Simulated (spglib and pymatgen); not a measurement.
**Fe3Ge in Pm-3m**

Space group Pm-3m (No. 221); a = b = c = 3.6605 Å, α = β = γ = 90.00°

| atom | site | symmetry | x | y | z |
|---|---|---|---|---|---|
| Fe | 3c | 4/mm.m | 0.0000 | 0.5000 | 0.5000 |
| Ge | 1a | m-3m | 0.0000 | 0.0000 | 0.0000 |

The cell is strained by +2 % along [010]; perpendicular directions and fractional coordinates are kept.

Which space group has the crystal after this change?

Tetragonal, point group 4/mmm (order 16, from 48), Pearson symbol tP4. Sites in one of the equivalent settings:

Space group P4/mmm (No. 123); a = b = 3.6605 Å, c = 3.7337 Å, α = β = γ = 90.00°

```tsv
atom	site	symmetry	x	y	z
Fe	2e	mmm.	0.0000	0.5000	0.5000
Fe	1c	4/mmm	0.5000	0.5000	0.0000
Ge	1a	4/mmm	0.0000	0.0000	0.0000
```

Coordinates from mp-20344 of the Materials Project (computed, not measured). By spglib and pymatgen, symprec 0.01 Å.
